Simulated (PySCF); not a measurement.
Gas-phase reaction: 6 AlS = S₆ + 6 Al

Computed with PySCF (xtb for GFN2) and rigid-rotor harmonic-oscillator thermochemistry at 1 bar. † marks an energy on the PBE0/def2-TZVP geometry and frequencies; other levels use their own. Open shells (unrestricted): AlS (multiplicity 2), Al (multiplicity 2, electronic degeneracy 6); the rest are closed-shell singlets. GFN2 has no spin-polarisation term. Spin-orbit splitting is ignored; it lowers the true energy and changes the entropy of Al. B3LYP is the form with VWN-RPA correlation. The harmonic model lacks anharmonicity and excited electronic states, which grow with temperature; levels with a mode under 35 cm⁻¹ are left out.

ΔH° and ΔS° at 298 K: B3LYP/def2-TZVP† 888 kJ, -41 J/K; GFN2-xTB 1588 kJ, -30 J/K; M06-2X/def2-TZVP† 923 kJ, -41 J/K.

Question: With the heat capacities included, give log10 K (1 bar) at 500, 1400, 1600, 1800, 2000 K from B3LYP/def2-TZVP†, GFN2-xTB, M06-2X/def2-TZVP†.

Answer: 
| T (K) | B3LYP/def2-TZVP† | GFN2-xTB | M06-2X/def2-TZVP† |
|---|---|---|---|
| 500 | -94.7 | -167.2 | -98.4 |
| 1400 | -33.9 | -59.3 | -35.2 |
| 1600 | -29.5 | -51.7 | -30.7 |
| 1800 | -26.2 | -45.7 | -27.2 |
| 2000 | -23.4 | -40.9 | -24.3 |
